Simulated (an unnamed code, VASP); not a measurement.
# Cross-check of SbAs between VASP and the unnamed code

One calculation is typed for both programs; each brings its own data sets and cutoff. How far apart do they land?

Method: plane waves, with VASP 6.6.1 beside it; single point at PBEsol, in the unnamed code.

## Step 1: Set-up

Symmetry: R3m, No. 160, trigonal system. Conventional cell: a = 4.065 Å, b = 4.065 Å, c = 11.150 Å, α = 90.00°, β = 90.00°, γ = 120.00°. Nearest to Sb lie 6 As at 2.73 to 3.30 Å. Nearest to As lie 6 Sb at 2.73 to 3.30 Å. Farther neighbours are not listed.

## Step 2: unnamed code: single point, PBEsol

The unnamed code runs on its default PAW (the set named soft_2) files.

With cell and atoms fixed, the geometry can't cause a difference; cores, projectors, grids and the points listed under the comparison can.

The input, input.yaml:

```yaml
crystal:
  lattice:
    - [2.0327141219, 1.1735880455, 3.7165943]
    - [-2.0327141219, 1.1735880455, 3.7165943]
    - [0.0, -2.3471760909, 3.7165943]
  atoms:
    - { symbol: Sb, position: [0.77090159, 0.77090159, 0.77090159] }
    - { symbol: As, position: [0.22910041, 0.22910041, 0.22910041] }
hamiltonian:
  xc: pbesol
  pseudopotentials: { kind: paw }
kpoints:
  mp_grid: { grid: [6, 6, 6] }
scf:
  occupations: { method: gaussian, width: 0.05 }
  n_extra_bands: 4
output:
  forces: true
  stress: true
  eigenvalues: true
  write_density: true
  write_potential: true
  elf: true
  volumetric_format: npy
```

Run with:

```console
> dft run input.yaml --threads 2 --pin off --max-ram 4608MiB --backend cpu --events-out ev --progress --plain --runs-dir out
```

Numbers of over 12 decimals in the logs are rounded to 6 here.

The log of the run:

```text
scf.n_extra_bands = 4 over 15 filled bands (N_el = 30.0): the run solves 19 bands
Engine: dft, aarch64-unknown-linux-gnu
Pseudopotentials: kind: paw
Pseudopotential: Sb, paw, valence charge 15, recommended cutoff 420 eV (normal), Sb.paw
Pseudopotential: As, paw, valence charge 15, recommended cutoff 420 eV (normal), As.paw
Functional definition: PBEsol
  exchange = pbesol_x
  correlation = pbesol_c
Crystal: 2 atoms, lattice volume = 53.197 Å³
Basis set: ecut = 420 eV, 1027 PW (Γ), exchange–correlation on 60×60×60 points (8 copies of the dense FFT grid, shifted against one another)
Bands: 19, of which v1, the nominal top of the filled ones, is band 15 counted from 1 (14 counted from 0)
Symmetry: 6 space group operations
Space group: R3m (ITA 160), of the structure as read, at distance tolerance 3.8e-5 Å
k-points: 32 of 216 (time reversal used)
Non-local potential: Sb, projectors of the file, l = 0: 2, l = 1: 2, l = 2: 2, l = 3: 2
Non-local potential: As, projectors of the file, l = 0: 2, l = 1: 2, l = 2: 3, l = 3: 1
PAW form: soft (Blöchl's): semilocal exchange-correlation on the pseudo side does not see the compensation charge
PAW frozen core: Sb, regenerated for the run's functional, and the local potential with it (the file was generated under x = pbe(κ = 0.804, μ = 0.219515), c = pbe(β = 0.066725))
PAW frozen core: As, regenerated for the run's functional, and the local potential with it (the file was generated under x = pbe(κ = 0.804, μ = 0.219515), c = pbe(β = 0.066725))
PAW one-centre angular grid: Sb, 590 points (default); XC on 64 Gauss nodes
PAW one-centre angular grid: As, 590 points (default); XC on 64 Gauss nodes
Initial density: superposition of atomic densities (neutral atoms: chi_scale 0, normalization atom), corrected by the library's trained network
Initial wavefunctions: pseudopotential atomic-orbital guess
Functional: x = pbesol(κ = 0.804, μ = 0.123457), c = pbesol(β = 0.046)
SCF iter   1: F=—  HF=-11221.139853 eV  |F-HF|=—  |Δ(HF+E_count)|=         —  Δρ=3.09e-3  dr2=7.85e-3  ethr=1.77e-3  ⟨swp⟩=5.9  Hψ=3051  notcnv=0
preconditioner: auto → none  [insulator: Δε(μ)=0.496 eV  Ē_g=9.215 eV  σ=0.050 eV  W_gap=0.50  n_scr=14 (ndim 8)  ℏωp=16.1 eV  f_vac=0.006  D(μ)=0.63/eV (n_scr^D=0)  ε∞_Penn≈4.1]
SCF iter   2: F=—  HF=-11221.136789 eV  |F-HF|=—  |Δ(HF+E_count)|=   3.06e-3  Δρ=1.43e-3  dr2=1.68e-3  ethr=2.62e-5  ⟨swp⟩=1.9  Hψ=966  notcnv=0
SCF iter   3: F=—  HF=-11221.136499 eV  |F-HF|=—  |Δ(HF+E_count)|=   2.89e-4  Δρ=3.50e-4  dr2=1.02e-4  ethr=5.61e-6  ⟨swp⟩=2.1  Hψ=717  notcnv=0
SCF iter   4: F=—  HF=-11221.136479 eV  |F-HF|=—  |Δ(HF+E_count)|=   1.99e-5  Δρ=1.08e-4  dr2=5.06e-6  ethr=3.39e-7  ⟨swp⟩=2.0  Hψ=868  notcnv=0
SCF iter   5: F=—  HF=-11221.136481 eV  |F-HF|=—  |Δ(HF+E_count)|=   2.13e-6  Δρ=2.68e-5  dr2=1.66e-7  ethr=1.69e-8  ⟨swp⟩=2.0  Hψ=929  notcnv=0
SCF iter   6: F=-11221.136482 eV  HF=-11221.136482 eV  |F-HF|=4.25e-8  |Δ(HF+E_count)|=   2.52e-7  Δρ=1.03e-5  dr2=2.37e-8  ethr=3.33e-10  ⟨swp⟩=9.5  Hψ=4402  notcnv=0
SCF 1 converged in 6 iterations: F = -11221.136482 eV  dr2 = 2.37e-8
  greatest PAW one-centre occupation: 0.999 electrons in one spin orbital (limit 2), on the As atom at site 1 (counted from 0), in its partial waves of l = 2
SCF converged after 6 iterations
Free energy (F): -11221.136482 eV
Harris-Foulkes:  -11221.136482 eV  (|F-HF|=4.25e-8)
Internal energy: -11221.135697 eV  (E = F + TS)
E sigma→0 (E₀):  -11221.136090 eV
Entropy (-TS):   -0.000784 eV (-0.392 meV/atom)
Fermi energy:    9.678617 eV
--- Per-component energies (eV) ---
  E_band       = -418.448926
  E_kinetic    = 309.125297
  E_local      = -3357.176568  (includes V_loc(G=0)·N_el)
  E_nonlocal   = -304.666910
  E_hartree    = 1685.484598
  E_xc         = -215.842369
  E_vxc        = -175.350397  (∫ρ·V_xc dr)
  E_paw        = -6291.663326  (= ΣΔE_a)
  E_vpaw       = -261.346145  (= ΣTr[D̂ρ^β])
  E_aug_tail   = 0.000006  (compensation charges beyond the density's cutoff)
  E_ewald      = -3047.694711
  E_core_change = 1.298286  (= ΣΔE_core)
  E_smearing   = -0.000784  (= −TS)
  E_closure    = 0.000000  (closes the sum)
  Σ components = -11221.136482   (vs F -11221.136482, Δ=0.00e0)
--- Forces (eV/Å), atoms counted from 1 ---
  atom   1  Sb     0.00000000    -0.00000000    -0.04878829
  atom   2  As    -0.00000000     0.00000000     0.04879814
  max |Σ_I F_I| component: 9.85e-6 eV/Å
--- Stress (GPa, compression-positive) ---
       -1.554405       0.000000       0.000000
        0.000000      -1.554405      -0.000000
        0.000000      -0.000000      -2.455782
  P = ⅓ Tr σ = -1.8549 GPa (-18.549 kbar)
--- Band table (eV; the first three rows and the last of 32) ---
  k-point 0: bands = [... 11 lower, 4.2073, 7.5043, 7.9642, 7.9642, 11.6282, 12.6011, 12.6011, 15.8140]
  k-point 1: bands = [... 11 lower, 3.2168, 7.5065, 7.8089, 8.1184, 11.5433, 11.9664, 12.1262, 14.8720]
  k-point 2: bands = [... 11 lower, 1.2786, 7.3869, 7.5591, 8.7108, 10.3648, 10.8436, 11.2302, 15.7665]
  k-point 31: bands = [... 11 lower, 0.5526, 8.2881, 8.2881, 9.1108, 10.4426, 10.4426, 11.2433, 16.8727]
```

Run time: 2.5 s. Hardware: 2 threads of Arm Neoverse V2, shared host; peak memory 0.34 GiB; 4.3 s of CPU time.

Reading the cycles: dr2 is the Hartree energy of the density residual (eV), the measure of convergence; HF is the Harris–Foulkes estimate of the energy, which meets the free energy F at convergence.

The run ends at a pressure of -1.85 GPa, with forces up to 0.049 eV/Å.

## Step 3: VASP: single point, PBEsol

The same cell, functional, mesh and smearing now go to VASP, with its own data sets and cutoff.

Lines of VASP's logs that name or quote its potential files are left out.

The input, INCAR:

```
SYSTEM = SbAs
PREC = Accurate
ENCUT = 400
EDIFF = 1E-05
NELM = 100
ISMEAR = 0
SIGMA = 0.05
LREAL = .FALSE.
ALGO = Normal
GGA = PS
NBANDS = 11
LORBIT = 11
LWAVE = .FALSE.
LCHARG = .FALSE.
KPAR = 4
```

The input, POSCAR:

```
SbAs
1.0
    2.0327141219      1.1735880455      3.7165943000
   -2.0327141219      1.1735880455      3.7165943000
    0.0000000000     -2.3471760909      3.7165943000
Sb As
1 1
Direct
    0.7709015900      0.7709015900      0.7709015900
    0.2291004100      0.2291004100      0.2291004100
```

The input, KPOINTS:

```
Automatic mesh
0
Gamma
6 6 6
0 0 0
```

PAW data sets: Sb and As (PBE family, release 64).

Run with:

```console
> mpirun -np 4 vasp_std
```

The log of the run:

```text
[banner, memory and clock lines left out]
running    4 mpi-ranks, on    1 nodes
 distrk:  each k-point on    1 cores,    4 groups
 distr:  one band on    1 cores,    1 groups

 POSCAR found type information on POSCAR SbAs
 POSCAR found :  2 types and       2 ions
|                                                                             |
|               ----> ADVICE to this user running VASP <----                  |
|                                                                             |
|     You enforced a specific xc type in the INCAR file but a different       |
|     [... a line on the potential file left out ...]
|     I HOPE YOU KNOW WHAT YOU ARE DOING!                                     |
|                                                                             |

 LDA part: xc-table for (Slater+PW92), standard interpolation
 POSCAR, INCAR and KPOINTS ok, starting setup
 FFT: planning ... GRIDC
 FFT: planning ... GRID_SOFT
 FFT: planning ... GRID
 WAVECAR not read
 entering main loop
       N       E                     dE             d eps       ncg     rms          rms(c)
DAV:   1     0.268877706374E+02    0.26888E+02   -0.33713E+03   704   0.598E+02
DAV:   2    -0.809219131466E+01   -0.34980E+02   -0.33848E+02   945   0.102E+02
DAV:   3    -0.975793389042E+01   -0.16657E+01   -0.16598E+01   846   0.251E+01
DAV:   4    -0.976987088729E+01   -0.11937E-01   -0.11936E-01   815   0.261E+00
DAV:   5    -0.976998672658E+01   -0.11584E-03   -0.11584E-03   799   0.271E-01    0.304E+00
DAV:   6    -0.970526572069E+01    0.64721E-01   -0.21634E-01   761   0.161E+00    0.185E+00
DAV:   7    -0.969853679788E+01    0.67289E-02   -0.29865E-02   824   0.863E-01    0.629E-01
DAV:   8    -0.969699493198E+01    0.15419E-02   -0.37202E-03   749   0.296E-01    0.799E-02
DAV:   9    -0.969697862261E+01    0.16309E-04   -0.55808E-04   788   0.129E-01    0.438E-02
DAV:  10    -0.969698040765E+01   -0.17850E-05   -0.27838E-05   770   0.339E-02
   1 F= -.96969804E+01 E0= -.96965868E+01  d E =-.787242E-03
```

Hardware: 4 MPI ranks of AMD EPYC 7R43 (Zen 3), shared host.

From OUTCAR (step 3):

```text
ion  position               nearest neighbor table
   1  0.771  0.771  0.771-   2 2.73   2 2.73   2 2.73   2 3.30   2 3.30   2 3.30
   2  0.229  0.229  0.229-   1 2.73   1 2.73   1 2.73   1 3.30   1 3.30   1 3.30

  LATTYP: Found a trigonal (rhomboedric) cell.
 ALAT       =     4.3957148216
 COS(alpha) =     0.5723154261

 Subroutine GETGRP returns: Found  6 space group operations
 (whereof  6 operations were pure point group operations)

The static configuration has the point symmetry C_3v.

 Found     32 irreducible k-points:

   k-points           NKPTS =     32   k-points in BZ     NKDIM =     32   number of bands    NBANDS=     11

   dimension x,y,z NGX =    30 NGY =   30 NGZ =   30
   dimension x,y,z NGXF=    60 NGYF=   60 NGZF=   60

   ENCUT  =  400.0 eV  29.40 Ry    5.42 a.u.   7.17  7.17  7.17*2*pi/ulx,y,z

   NELECT =      10.0000    total number of electrons

 k-points in reciprocal lattice and weights: Automatic mesh
   0.00000000  0.00000000  0.00000000       0.005
   0.16666667  0.00000000  0.00000000       0.028
   0.33333333  0.00000000  0.00000000       0.028
   0.50000000  0.00000000  0.00000000       0.014
   0.16666667  0.16666667  0.00000000       0.028
   0.33333333  0.16666667  0.00000000       0.056
   0.50000000  0.16666667  0.00000000       0.056
  -0.33333333  0.16666667  0.00000000       0.056
  -0.16666667  0.16666667  0.00000000       0.028
[...]
-0.33333333  0.50000000  0.33333333       0.028
   0.50000000  0.50000000  0.50000000       0.005

 average (electrostatic) potential at core
       1 -86.9128       2 -48.8174

 E-fermi :   5.9543

 k-point     1 :       0.0000    0.0000    0.0000
  band No.  band energies     occupation
      1      -7.5688      2.00000
      2       0.5075      2.00000
      3       3.7767      2.00000
      4       4.2288      2.00000
      5       4.2288      2.00000
      6       7.8727      0.00000
      7       8.8669      0.00000
      8       8.8669      0.00000
      9      12.0248      0.00000
     10      12.0248      0.00000
    ...

 k-point     2 :       0.1667    0.0000    0.0000
  band No.  band energies     occupation
      1      -7.2514      2.00000
      2      -0.4953      2.00000
      3       3.7752      2.00000
      4       4.0717      2.00000
      5       4.3939      2.00000
      6       7.8034      0.00000
      7       8.2352      0.00000
      8       8.3992      0.00000
      9      11.1013      0.00000
     10      11.6882      0.00000
    ...

 k-point     3 :       0.3333    0.0000    0.0000
  band No.  band energies     occupation
      1      -6.3438      2.00000
      2      -2.4468      2.00000
      3       3.6578      2.00000
      4       3.8184      2.00000
      5       4.9882      2.00000
      6       6.6430      0.00000
      7       7.1096      0.00000
      8       7.5079      0.00000
      9      11.9986      0.00000
     10      13.0593      0.00000
    ...

  Total       -0.4433876     -0.4433876     -0.7760931     -0.0000000     -0.0000000      0.0000000
  in kB      -13.3538271    -13.3538271    -23.3741615     -0.0000000     -0.0000000      0.0000000
  external PRESSURE =     -16.6939386 kB  Pullay stress =       0.0000000 kB

  energy-cutoff  :      400.00
  volume of cell :       53.20
      direct lattice vectors                 reciprocal lattice vectors
     2.032714122  1.173588046  3.716594300     0.245976547  0.142014625  0.089687845
    -2.032714122  1.173588046  3.716594300    -0.245976547  0.142014625  0.089687845
     0.000000000 -2.347176091  3.716594300     0.000000000 -0.284029251  0.089687845

 POSITION                                       TOTAL-FORCE (eV/Angst)
 -----------------------------------------------------------------------------------
      0.00000      0.00000      8.59539         0.000000     -0.000000     -0.105918
      0.00000      0.00000      2.55442         0.000000      0.000000      0.105918
 -----------------------------------------------------------------------------------
    total drift:                               -0.000000     -0.000000     -0.000072

  FREE ENERGIE OF THE ION-ELECTRON SYSTEM (eV)
  ---------------------------------------------------
  free  energy   TOTEN  =        -9.6969804077 eV

  energy  without entropy=       -9.6961931652  energy(sigma->0) =       -9.69658679

 total charge
# of ion       s       p       d       tot
------------------------------------------
    1        1.229   1.097   0.041   2.367
    2        1.298   1.367   0.034   2.699
--------------------------------------------------
tot          2.527   2.464   0.075   5.066

[... 3 further parts left out ...]
```

The run ends at a pressure of -1.67 GPa, with forces up to 0.11 eV/Å.

## Step 4: Comparison

Known differences besides the potentials themselves: the data sets hold 30 valence electrons in the unnamed code (default PAW (the set named soft_2) files) and 10 in VASP; the cutoff is 420 eV in the unnamed code and 400 eV in VASP; the unnamed code makes its cores anew for this functional, VASP keeps those of its PBE data sets; VASP leaves aspherical gradient terms in its spheres out (LASPH is not set), the unnamed code keeps them. Total energies have different zeros and are not compared.

Compared:

| quantity | unnamed code | VASP | difference |
| --- | --- | --- | --- |
| pressure (GPa) | -1.85 | -1.67 | -0.19 |

Forces (eV/Å; atoms numbered as in POSCAR):

| atom | unnamed code x, y, z | VASP x, y, z |
| --- | --- | --- |
| Sb1 | 0.000, 0.000, -0.049 | 0.000, 0.000, -0.106 |
| As2 | 0.000, 0.000, 0.049 | 0.000, 0.000, 0.106 |

The forces differ by 33 meV/Å r.m.s., which is 53.9 % of the r.m.s. force of 0.06 eV/Å (both taken over all components).

## Step 5: Further runs

Further runs change the set-up of one program: the unnamed code's method, potentials or start, or VASP's data sets, cutoff or form of LDA. The table gives the unnamed code less VASP for each quantity, since a change that brings one quantity closer may part another.

```
                                        run  r.m.s. force difference (meV/Å)  pressure (GPa)
                                   as above                               33           -0.19
                       cores kept as stored                               32           -0.18
         unnamed's all-electron LAPW method                               33           -0.18
   unnamed's larger PAW set (cutoff 580 eV)                               33           -0.18
norm-conserving potentials (cutoff 1143 eV)                               29           -0.19
```

Wall times of the further runs, in the table's order: the unnamed code 1.8 s, the unnamed code 11 s, the unnamed code 3.2 s and the unnamed code 5 s, on 2 threads of Arm Neoverse V2, shared host.

## Step 6: Outcome

```
r.m.s. force difference (single point, PBEsol) : 33 meV/Å
```

The r.m.s. force difference is 33 meV/Å (single point, PBEsol), beyond the 12 meV/Å picked in this series as the mark of a large difference. For single point, PBEsol, no further run moves any of the tabulated differences by more than a quarter of its size. How closely two codes agree says nothing of how well the functional describes the real material.

[Lines on the potential files, build, host, timing and source positions are cut from VASP's logs without a mark.]

[Logs are printed without paths, hosts, clocks, repeated set-up lines and the standing remarks that a program may print on its own settings, such as how far it seeks lower states.]

[Hosts, paths, dates, database ids (printed as entryN), source tags and the programs' standing remarks are cut or masked in the printed files.]
